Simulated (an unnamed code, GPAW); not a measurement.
**Optical response of RbSiI3 (model structure)**

Aim: the dielectric function of RbSiI3 (model structure), and the optical constants that follow from it. The cell was made here by substitution or stacking, whether or not such a phase is known. It was built so: All Cs replaced by Rb and Ge replaced by Si in the R3m structure of CsGeI3. The cell is first relaxed with the unnamed code.

Main program and level: GPAW 26.7.0; DFT, LDA, plane-wave PAW (GPAW data sets), scalar-relativistic, RPA, optical limit.

Report form: the programs' logs are mostly left out.

## Step 1: Set-up

It takes space group R3m (No. 160, trigonal). The conventional cell has a = 8.040 Å, b = 8.040 Å, c = 10.206 Å, α = 90.00°, β = 90.00°, γ = 120.00°. Nearest to I lie 2 Si at 2.65 to 3.13 Å and 4 Rb at 4.02 to 4.15 Å. Rb has 12 I at 4.02 to 4.15 Å nearest. Nearest to Si lie 3 I at 2.65 Å. All Cs replaced by Rb and Ge replaced by Si in the R3m structure of CsGeI3. Farther neighbours and most contacts between anions are not listed.

## Step 2: Relaxation

The structure was built or cut out here, so it is relaxed before any spectrum is computed.

This step: DFT, LDA, plane-wave PAW, default files, scalar-relativistic, relaxation (unnamed code).

input.yaml reads:

```yaml
crystal:
  lattice:
    - [4.02017648, 2.32104997, 3.40210958]
    - [-4.02017648, 2.32104997, 3.40210958]
    - [0.0, -4.64209994, 3.40210958]
  atoms:
    - { symbol: I, position: [0.99874, 0.50693, 0.50693] }
    - { symbol: I, position: [0.50693, 0.50693, 0.99874] }
    - { symbol: I, position: [0.50693, 0.99874, 0.50693] }
    - { symbol: Rb, position: [0.01, 0.01, 0.01] }
    - { symbol: Si, position: [0.53943, 0.53943, 0.53943] }
kpoints:
  mp_grid: { grid: [4, 4, 4] }
scf:
  occupations: { method: fermi_dirac, width: 0.05 }
hamiltonian:
  xc: lda
output:
  forces: true
  stress: true
relax:
  f_tol: 0.02
  max_steps: 50
  cell: {}
```

Launch:

```bash
dft run input.yaml --threads 1 --pin off --max-ram 4096MiB --backend cpu --events-out ev --progress --plain --runs-dir out
```

Run time: 27 s. Hardware: 1 thread of Arm Neoverse V2, shared host; peak memory 0.38 GiB.

Step by step:

```tsv
step	energy less that of the first step (eV)	largest force component (eV/Å)	pressure (GPa)	volume (Å³)
1	0.0000	0.0538	-0.44	190.47
2	-0.0090	0.0432	-0.23	187.46
3	-0.0119	0.0207	0.06	184.34
4	-0.0120	0.0084	-0.02	184.79
5*	-0.0112	0.0084	-0.02	184.79
```

Relaxation steps marked * repeat the geometry before them on a plane-wave basis chosen anew for their cell, so energy and pressure can jump there.

The run keeps the 6 symmetry operations that it works with, so distortions that break them were not tested.

```tsv
conventional cell, symmetrised	before	after	change
a (Å)	8.040	7.958	-1.0 %
b (Å)	8.040	7.958	-1.0 %
c (Å)	10.206	10.108	-1.0 %
volume (Å³/atom)	38.09	36.96	-3.0 %
```

The atoms that moved most (Å, as changes of fractional coordinates times the final cell):

```tsv
atom	dx	dy	dz	length
I1	0.030	0.017	0.000	0.035
I3	-0.030	0.017	0.000	0.035
I2	0.000	-0.035	0.000	0.035
```

The relaxed structure:

```xyz
5
Lattice="3.9790 2.2973 3.3693 -3.9790 2.2973 3.3693 0.0000 -4.5945 3.3693" Properties=species:S:1:pos:R:3 pbc="T T T"
I     1.9871    1.1473    6.7812
I     0.0000   -2.2945    6.7812
I    -1.9871    1.1473    6.7812
Rb    0.0000    0.0000    0.1046
Si    0.0000    0.0000    5.4486
```

The relaxation ends with a largest force component of 0.0084 eV/Å and a pressure of -0.02 GPa.

## Step 3: Ground state

First the ground state: is it a metal or has it a gap?

This step: DFT, LDA, plane-wave PAW (GPAW data sets), scalar-relativistic, ground state (GPAW 26.7.0).

gs.py reads:

```python
from ase import Atoms
from ase.dft.bandgap import bandgap
from gpaw import GPAW, PW, FermiDirac

atoms = Atoms(['I', 'I', 'I', 'Rb', 'Si'],
              cell=[[3.97896726, 2.29725782, 3.36929718],
                    [-3.97896726, 2.29725782, 3.36929718],
                    [0.00000000, -4.59451564, 3.36929718]],
              scaled_positions=[[0.00381600, 0.50440853, 0.50440853],
                                [0.50440853, 0.50440853, 0.00381600],
                                [0.50440853, 0.00381600, 0.50440853],
                                [0.01035069, 0.01035069, 0.01035069],
                                [0.53904626, 0.53904626, 0.53904626]],
              pbc=[True, True, True])
atoms.calc = GPAW(mode=PW(400), xc='LDA', kpts={'size': (4, 4, 4), 'gamma': True},
                  occupations=FermiDirac(0.05), maxiter=150, txt='gs.txt')
print('energy (eV)', atoms.get_potential_energy())
print('Fermi level (eV)', atoms.calc.get_fermi_level())
print('valence electrons', atoms.calc.get_number_of_electrons())
print('gap (eV)', bandgap(atoms.calc, output=None)[0])
print('direct gap (eV)', bandgap(atoms.calc, direct=True, output=None)[0])
atoms.calc.write('gs.gpw')
```

Launch:

```bash
OMP_NUM_THREADS=1 python gs.py
```

Numbers from this step:

* energy: -16.24 eV
* Fermi energy: 4.375 eV
* gap on the k-mesh: 0.1963 eV
* direct gap on the mesh: 0.1963 eV
* electrons: 34

There is a gap, 0.20 eV on this mesh (points off the mesh can give less), so no carriers' term is needed.

## Step 4: Bands for the response

At the fixed density, many empty bands are solved on the mesh of the response, since the spectrum sums over them.

This step: DFT, LDA, plane-wave PAW (GPAW data sets), scalar-relativistic, bands at fixed density (GPAW 26.7.0).

nscf.py reads:

```python
from ase.dft.bandgap import bandgap
from gpaw import GPAW, FermiDirac

calc = GPAW('gs.gpw').fixed_density(kpts={'size': (6, 6, 6), 'gamma': True}, nbands=82, convergence={'bands': 76},
                                    occupations=FermiDirac(0.001), txt='nscf.txt')
print('gap (eV)', bandgap(calc, output=None)[0])
print('direct gap (eV)', bandgap(calc, direct=True, output=None)[0])
print('top band over the Fermi level (eV)', min(calc.get_eigenvalues(kpt=k)[75] for k in range(len(calc.get_ibz_k_points()))) - calc.get_fermi_level())
calc.write('full.gpw', mode='all')
```

Launch:

```bash
OMP_NUM_THREADS=1 python nscf.py
```

## Step 5: Dielectric function, RPA

Local fields let the induced charge screen the field inside the cell, which as a rule lowers ε, most along directions where the density is uneven.

This step: DFT, LDA, plane-wave PAW (GPAW data sets), scalar-relativistic, RPA, optical limit (GPAW 26.7.0).

df.py reads:

```python
from gpaw.response.df import DielectricFunction

df = DielectricFunction('full.gpw', frequencies={'type': 'nonlinear', 'domega0': 0.03, 'omega2': 8},
                        ecut=30,
                        eta=0.1,
                        nbands=76,
                        txt='df.txt')
for direction in ['x', 'z']:
    df.get_dielectric_function(xc='RPA', direction=direction, filename=f'df_{direction}.csv')
```

Launch:

```bash
OMP_NUM_THREADS=1 python df.py
```

Numbers from this step:

```
electronic dielectric constant ε∞, mean over x, y and z (by symmetry where fewer were run) : 27.61
```

The Im ε has structure finer than the step of the table below, so its rows give means over 0.5 eV, whole bins alone (the curve runs from 0 to 15.0 eV). Peaks (eV: height): E ∥ x 0.72: 24.0, 1.35: 16.8, 1.80: 20.3, 2.28: 12.5, 3.94: 5.68, 5.97: 5.22; E ∥ z 0.62: 38.0, 1.01: 21.5, 1.80: 19.4, 2.28: 11.6.

Sum at mesh points, not converged in k; values under the direct gap are tails of Lorentzian lines. Table of Im ε by photon energy; means over each step:

```tsv
photon energy (eV)	E ∥ x	E ∥ z
0.5	11.3	25.2
1.0	14.5	15.6
1.5	12.9	10.9
2.0	11.9	11.3
2.5	6.05	5.81
3.0	1.75	1.55
3.5	3.66	2.95
4.0	4.44	3.87
4.5	2.46	2.99
5.0	2.74	2.99
5.5	4.64	3.63
6.0	5.05	4.94
6.5	4.46	4.72
7.0	3.31	3.35
7.5	2.58	2.76
8.0	2.69	2.53
8.5	2.75	2.60
9.0	2.93	2.93
9.5	2.53	2.40
10.0	1.92	1.74
10.5	1.40	1.32
11.0	1.26	1.21
11.5	1.16	1.12
12.0	0.925	1.01
12.5	0.792	0.866
13.0	0.845	0.916
13.5	0.867	0.851
14.0	0.869	0.932
14.5	0.974	0.995
```

The reflectivity at normal incidence has structure finer than the step of the table below, so its rows give means over 0.5 eV, whole bins alone (the curve runs from 0 to 15.0 eV). Peaks (eV: height): E ∥ x 0.72: 51.8, 1.38: 47.1, 1.88: 55.6, 2.47: 59.6, 3.98: 28.9, 6.55: 30.7, 9.82: 30.2; E ∥ z 0.65: 60.4, 1.04: 51.3, 1.91: 55.7, 2.51: 60.3, 3.89: 21.8, 6.60: 30.7, 9.96: 30.9.

Sum at mesh points, not converged in k. The reflectivity at normal incidence by photon energy; means over each step:

```tsv
photon energy (eV)	E ∥ x (%)	E ∥ z (%)
0.5	47.2	56.1
1.0	43.0	45.7
1.5	41.2	38.5
2.0	45.4	45.7
2.5	51.7	53.3
3.0	13.2	15.0
3.5	18.9	15.7
4.0	24.7	20.3
4.5	13.3	15.7
5.0	14.8	15.6
5.5	22.7	18.5
6.0	26.2	24.8
6.5	28.7	28.8
7.0	26.3	26.2
7.5	20.3	21.9
8.0	18.6	19.4
8.5	19.6	18.2
9.0	23.9	23.7
9.5	26.4	27.4
10.0	29.6	29.1
10.5	26.4	22.8
11.0	20.9	18.6
11.5	20.0	17.0
12.0	18.4	14.8
12.5	12.4	11.4
13.0	9.31	9.41
13.5	8.80	8.66
14.0	7.67	7.32
14.5	9.29	9.30
```

The loss function −Im 1/ε at q → 0 has structure finer than the step of the table below, so its rows give means over 0.5 eV, whole bins alone (the curve runs from 0 to 15.0 eV). Peaks (eV: height): E ∥ x 2.86: 0.575, 4.29: 0.348, 12.42: 1.26; E ∥ z 2.90: 0.678, 12.34: 1.12.

Sum at mesh points, not converged in k; values under the direct gap are tails of Lorentzian lines. Table of loss function −Im 1/ε at q → 0 by energy loss; means over each step:

```tsv
energy loss (eV)	E ∥ x	E ∥ z
0.5	0.0139	0.0209
1.0	0.0454	0.0563
1.5	0.0647	0.0776
2.0	0.0907	0.0946
2.5	0.155	0.143
3.0	0.364	0.431
3.5	0.148	0.163
4.0	0.216	0.212
4.5	0.258	0.219
5.0	0.167	0.207
5.5	0.142	0.160
6.0	0.182	0.173
6.5	0.225	0.210
7.0	0.303	0.300
7.5	0.382	0.361
8.0	0.358	0.388
8.5	0.354	0.369
9.0	0.340	0.338
9.5	0.384	0.401
10.0	0.468	0.519
10.5	0.657	0.729
11.0	0.781	0.825
11.5	0.856	0.893
12.0	1.08	0.983
12.5	1.19	1.06
13.0	1.01	0.941
13.5	0.963	0.970
14.0	0.895	0.808
14.5	0.878	0.860
```

The Im ε, E ∥ x has structure finer than the step of the table below, so its rows give means over 0.5 eV, whole bins alone (the curve runs from 0 to 15.0 eV). Peaks (eV: height): without local fields 0.72: 25.4, 1.14: 17.9, 1.77: 21.3, 2.28: 12.9, 3.89: 6.61, 5.51: 7.12; with local fields 0.72: 24.0, 1.35: 16.8, 1.80: 20.3, 2.28: 12.5, 3.94: 5.68, 5.97: 5.22.

Sum at mesh points, not converged in k; values under the direct gap are tails of Lorentzian lines. The Im ε, E ∥ x by photon energy; means over each step:

```tsv
photon energy (eV)	without local fields	with local fields
0.5	12.1	11.3
1.0	15.3	14.5
1.5	13.5	12.9
2.0	12.2	11.9
2.5	6.06	6.05
3.0	1.88	1.75
3.5	4.40	3.66
4.0	5.12	4.44
4.5	3.11	2.46
5.0	3.74	2.74
5.5	6.41	4.64
6.0	6.70	5.05
6.5	6.26	4.46
7.0	4.60	3.31
7.5	3.95	2.58
8.0	4.15	2.69
8.5	4.02	2.75
9.0	3.18	2.93
9.5	2.36	2.53
10.0	1.62	1.92
10.5	1.32	1.40
11.0	1.27	1.26
11.5	1.13	1.16
12.0	0.912	0.925
12.5	0.804	0.792
13.0	0.840	0.845
13.5	0.746	0.867
14.0	0.756	0.869
14.5	0.736	0.974
```

Optical constants at common wavelengths, from n + ik = √ε:

```tsv
wavelength (nm)	n x	k x	R (%) x	1/α x	n z	k z	R (%) z	1/α z
1550	3.64	2.521	47.7	49 nm	3.00	2.163	42.1	57 nm
1064	3.84	2.172	45.4	39 nm	2.77	2.633	47.6	32 nm
633	1.80	2.643	51.4	19 nm	1.72	2.671	52.6	19 nm
450	0.79	1.208	32.1	30 nm	0.70	1.320	39.3	27 nm
308	1.62	1.491	28.7	16 nm	1.70	1.155	21.2	21 nm
248	1.87	0.648	13.6	30 nm	1.72	0.834	15.0	24 nm
193	1.63	1.492	28.7	10 nm	1.69	1.449	27.6	11 nm
```

Below the direct gap, k and the depth come from the tails of the Lorentzian lines, not from transitions.

Rows near the edge hang on the gap, which this functional as a rule makes too small, and phonon-assisted absorption is left out.

## Step 6: Outcome

| Item | Value |
| --- | --- |
| electronic dielectric constant ε∞, mean over x, y and z (by symmetry where fewer were run) (RPA) | 27.6 |

At this level (LDA, RPA) RbSiI3 has a mean ε∞ = 27.6 and n = 3.64 at 1550 nm (E ∥ x). The cell shrank by 3.0 % in volume. On the mesh the gap is 0.20 eV and the least direct gap 0.20 eV. Local fields change the static value along x from 26.22 to 24.50 (-7 %). The static values by axis are 24.50 (x), 33.82 (z). Excitons and phonon-assisted transitions are missing; LDA gaps are as a rule too small, which pulls the onset down and ε∞ up. Spin-orbit coupling is left out although heavy atoms are present. The gap is small and seen on the mesh alone; bands may touch between the points, and no carriers' term was added. The sum runs over mesh points 0.18 Å⁻¹ apart with no interpolation, so peaks are partly noise of the mesh; over so small a direct gap single mesh points weigh heavily, so ε∞, n and their changes from run to run can be far off.

[Machine, clock and banner lines and Python warnings are left out of the logs.]

[Logs are printed without paths, hosts, clocks, repeated set-up lines and the standing remarks that a program may print on its own settings, such as how far it seeks lower states.]

[Hosts, paths, dates, database ids (printed as entryN), source tags and the programs' standing remarks are cut or masked in the printed files.]
